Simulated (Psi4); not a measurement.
C$_{2}$H$_{6}$Ge (SMILES [CH3][Ge][CH3]), singlet, geometry from GFN2-xTB; BHHLYP/6-31G, TDA in Psi4 1.11.

The Psi4 input:
```
memory 2 GB

molecule {
0 1
Ge    0.09777474   -0.03980489    0.51935534
C     0.47980121    1.41478363   -0.84974071
H    -0.45611278    1.82034440   -1.23372027
H     1.03545077    1.01580648   -1.69748100
H     1.05257065    2.24245843   -0.43272543
C    -0.79360035   -1.28703347   -0.81708295
H    -0.07147645   -1.60555855   -1.56870365
H    -1.60689808   -0.78316566   -1.33790619
H    -1.19953111   -2.18262963   -0.34789231
symmetry c1
}

set {
  basis 6-31g
  puream true
  save_jk true
  tdscf_states [5]
  tdscf_tda true
  d_convergence 1e-8
}

energy('td-bhhlyp')
print_variables()
```

The log (banner, timings and long lists left out):

```
   => Loading Basis Set <=

    Name: 6-31G
    Role: ORBITAL
    Keyword: BASIS

         ---------------------------------------------------------
                                   SCF
               by Justin Turney, Rob Parrish, Andy Simmonett
                          and Daniel G. A. Smith
                              RKS Reference
         ---------------------------------------------------------

  ==> Geometry <==

    Molecular point group: c1
    Full point group: C1

    Geometry (in Angstrom), charge = 0, multiplicity = 1:

       Center              X                  Y                   Z               Mass
    ------------   -----------------  -----------------  -----------------  -----------------
         GE           0.076553935771    -0.031165726376     0.406635639734    73.921177761000
         C            0.458580405771     1.423422793624    -0.962460410266    12.000000000000
         H           -0.477333584229     1.828983563624    -1.346439970266     1.007825032230
         H            1.014229965771     1.024445643624    -1.810200700266     1.007825032230
         H            1.031349845771     2.251097593624    -0.545445130266     1.007825032230
         C           -0.814821154229    -1.278394306376    -0.929802650266    12.000000000000
         H           -0.092697254229    -1.596919386376    -1.681423350266     1.007825032230
         H           -1.628118884229    -0.774526496376    -1.450625890266     1.007825032230
         H           -1.220751914229    -2.173990466376    -0.460612010266     1.007825032230

  Running in c1 symmetry.

  Rotational constants: A =      0.34311  B =      0.21830  C =      0.14033 [cm^-1]
  Rotational constants: A =  10286.29202  B =   6544.57332  C =   4206.87376 [MHz]
  Nuclear repulsion =  171.168020204911215

  Charge       = 0
  Multiplicity = 1
  Electrons    = 50
  Nalpha       = 25
  Nbeta        = 25

  ==> Algorithm <==

  SCF Algorithm Type is DF.
  DIIS enabled.
  MOM disabled.
  Fractional occupation disabled.
  Guess Type is SAD.
  Energy threshold   = 1.00e-06
  Density threshold  = 1.00e-08
  Integral threshold = 1.00e-12

  ==> Primary Basis <==

  Basis Set: 6-31G
    Blend: 6-31G
    Number of shells: 33
    Number of basis functions: 57
    Number of Cartesian functions: 59
    Spherical Harmonics?: true
    Max angular momentum: 2

  ==> DFT Potential <==

   => LibXC <=

    Version 7.1.2
    S. Lehtola, C. Steigemann, M. J. T. Oliveira, and M. A. L. Marques,  SoftwareX 7, 1–5 (2018) (10.1016/j.softx.2017.11.002)

   => Composite Functional: BHANDHLYP <=

    BHandHLYP Hyb-GGA Exchange-Correlation Functional

    A. D. Becke,  J. Chem. Phys. 98, 1372 (1993) (10.1063/1.464304)
    Defined through Gaussian implementation.

    Deriv               =              1
    GGA                 =           TRUE
    Meta                =          FALSE

    Exchange Hybrid     =           TRUE
    MP2 Hybrid          =          FALSE

   => Exchange Functionals <=

    0.5000         Becke 88

   => Exact (HF) Exchange <=

    0.5000               HF

   => Correlation Functionals <=

    1.0000   Lee, Yang & Parr

   => LibXC Density Thresholds  <==

    XC_HYB_GGA_XC_BHANDHLYP:  1.00E-15

   => Molecular Quadrature <=

    Radial Scheme          =       TREUTLER
    Pruning Scheme         =           NONE
    Nuclear Scheme         =       TREUTLER

    Blocking Scheme        =         OCTREE
    BS radius alpha        =              1
    Pruning alpha          =              1
    Radial Points          =             75
    Spherical Points       =            302
    Total Points           =         194754
    Total Blocks           =           1496
    Max Points             =            256
    Max Functions          =             57
    Weights Tolerance      =       1.00E-15

   => Loading Basis Set <=

    Name: (6-31G AUX)
    Role: JKFIT
    Keyword: DF_BASIS_SCF

  ==> Integral Setup <==

  SCF_SUBTYPE=INCORE selected. In-core MEM_DF algorithm will be used.
  Using in-core AOs.

  ==> MemDFJK: Density-Fitted J/K Matrices <==

    J tasked:                   Yes
    K tasked:                   Yes
    wK tasked:                   No
    Algorithm:                 Core
    Schwarz Cutoff:           1E-12
    Mask sparsity (%):       0.8002
    Fitting Condition:        1E-10

   => Auxiliary Basis Set <=

  Basis Set: (6-31G AUX)
    Blend: CC-PVDZ-JKFIT
    Number of shells: 149
    Number of basis functions: 449
    Number of Cartesian functions: 521
    Spherical Harmonics?: true
    Max angular momentum: 3

  Minimum eigenvalue in the overlap matrix is 2.0678533783E-02.
  Reciprocal condition number of the overlap matrix is 4.2313897694E-03.
    Using symmetric orthogonalization.

  ==> Pre-Iterations <==

  SCF Guess: Superposition of Atomic Densities via on-the-fly atomic UHF (no occupation information).

   -------------------------
    Irrep   Nso     Nmo
   -------------------------
     A         57      57
   -------------------------
    Total      57      57
   -------------------------

  ==> Iterations <==

                           Total Energy        Delta E     RMS |[F,P]|

   @DF-RKS iter SAD: -2151.84477031283905   -2.15184e+03   0.00000e+00
   @DF-RKS iter   1: -2154.96041389580614   -3.11564e+00   4.33258e-02 DIIS/ADIIS
   @DF-RKS iter   2: -2155.24644565824974   -2.86032e-01   4.20878e-02 DIIS/ADIIS
   @DF-RKS iter   3: -2156.08313325685003   -8.36688e-01   1.94361e-03 DIIS/ADIIS
   @DF-RKS iter   4: -2156.08485859374923   -1.72534e-03   3.37178e-04 DIIS/ADIIS
   @DF-RKS iter   5: -2156.08504751001192   -1.88916e-04   8.38967e-05 DIIS
   @DF-RKS iter   6: -2156.08506035846449   -1.28485e-05   9.63528e-06 DIIS
   @DF-RKS iter   7: -2156.08506066060454   -3.02140e-07   1.09268e-06 DIIS
   @DF-RKS iter   8: -2156.08506066481550   -4.21096e-09   1.31309e-07 DIIS
   @DF-RKS iter   9: -2156.08506066487507   -5.95719e-11   1.99650e-08 DIIS
[...]
  @DF-RKS Final Energy: -2156.08506066488098
    Total Energy =                      -2156.0850606648809844
[...]

Properties computed using the SCF density matrix

 Multipole Moments:

 ------------------------------------------------------------------------------------
     Multipole            Electronic (a.u.)      Nuclear  (a.u.)        Total (a.u.)
 ------------------------------------------------------------------------------------

 L = 1.  Multiply by 2.5417464519 to convert [e a0] to [Debye]
 Dipole X            :          1.9352263           -2.0050757           -0.0698494
 Dipole Y            :         -0.7878463            0.8162826            0.0284363
 Dipole Z            :         10.2794452          -10.6504680           -0.3710228
 Magnitude           :                                                    0.3786099

 ------------------------------------------------------------------------------------

******************************************************************************************
**********                               WARNING                                **********
**********       The names of excited state variables changed between 1.5       **********
**********     and 1.6. For a quick solution, remove the symmetry specifier     **********
**********   from the variable name. For full details, see 'Notes on Psivars'   **********
**********                        in the documentation.                         **********
******************************************************************************************

         ---------------------------------------------------------
                         TDSCF excitation energies
                 by Andrew M. James and Daniel G. A. Smith
         ---------------------------------------------------------

  ==> Options <==

     Residual threshold  : 1.0000e-06
     Initial guess       : denominators
     Reference           : RHF
     Solver type         : TDA (Davidson)

  ==> Requested Excitations <==

      5 singlet states with A symmetry

  ==> Seeking the lowest 5 singlet states with A symmetry

                         Generalized Davidson Solver
                               By Ruhee Dcunha

  ==> Options <==

    Max number of iterations        = 60
    Eigenvector tolerance           = 1.0000e-06
    Max number of expansion vectors = 1500

  => Iterations <=
                           Max[D[value]]     Max[|R|]   # vectors
  DavidsonSolver iter   1:   2.99395e-01  6.94847e-02     20
  DavidsonSolver iter   2:   7.90117e-03  1.74244e-02     25
  DavidsonSolver iter   3:   4.00459e-04  3.19048e-03     30
  DavidsonSolver iter   4:   1.66078e-05  7.49420e-04     35
  DavidsonSolver iter   5:   4.39290e-07  1.07376e-04     40
  DavidsonSolver iter   6:   8.79143e-09  1.44843e-05     45
  DavidsonSolver iter   7:   1.95586e-10  2.39287e-06     48
  DavidsonSolver iter   8:   3.07993e-12  4.12180e-07     51      Converged

******************************************************************************************
**********                               WARNING                                **********
**********  Length-gauge rotatory strengths are **NOT** gauge-origin invariant  **********
******************************************************************************************

                                    Excitation Energy         Total Energy        Oscillator Strength             Rotatory Strength
     #   Sym: GS->ES (Trans)        au              eV              au          au (length)    au (velocity)    au (length)    au (velocity)
    ---- -------------------- --------------- --------------- --------------- --------------- --------------- --------------- ---------------
     1        A->A (1 A)       0.09768         2.65804        -2155.98738      0.0392          0.0128          0.0034          0.0015
     2        A->A (1 A)       0.16037         4.36403        -2155.92469      0.0000          0.0000         -0.0021          0.0005
     3        A->A (1 A)       0.24818         6.75343        -2155.83688      0.3744          0.1701          0.0078          0.0078
     4        A->A (1 A)       0.26507         7.21297        -2155.81999      0.1866          0.1572         -0.0078         -0.0071
     5        A->A (1 A)       0.29816         8.11342        -2155.78690      0.0001          0.0000          0.0022          0.0017

Contributing excitations
Only contributions with abs(coeff) > 1.00e-01 will be printed:

Excited State    1 (1 A):   0.09768 au   466.45 nm f = 0.0392
  Sums of squares: Xssq =  1.000000e+00
     25a  ->  26a    -0.993838 (98.771%)

Excited State    2 (1 A):   0.16037 au   284.11 nm f = 0.0000
  Sums of squares: Xssq =  1.000000e+00
     24a  ->  26a     0.996391 (99.280%)

Excited State    3 (1 A):   0.24818 au   183.59 nm f = 0.3744
  Sums of squares: Xssq =  1.000000e+00
     25a  ->  27a    -0.980943 (96.225%)

Excited State    4 (1 A):   0.26507 au   171.89 nm f = 0.1866
  Sums of squares: Xssq =  1.000000e+00
     24a  ->  27a     0.134358 ( 1.805%)
     25a  ->  28a     0.985848 (97.190%)

Excited State    5 (1 A):   0.29816 au   152.81 nm f = 0.0001
  Sums of squares: Xssq =  1.000000e+00
     23a  ->  26a     0.997545 (99.510%)

******************************************************************************************
**********                               WARNING                                **********
**********       The names of excited state variables changed between 1.5       **********
**********     and 1.6. For a quick solution, remove the symmetry specifier     **********
**********   from the variable name. For full details, see 'Notes on Psivars'   **********
**********                        in the documentation.                         **********
******************************************************************************************

  Variable Map:
  ----------------------------------------------------------------------------
[...]
  Array Variable Map:
  ----------------------------------------------------------------------------
[...]
[...]
```
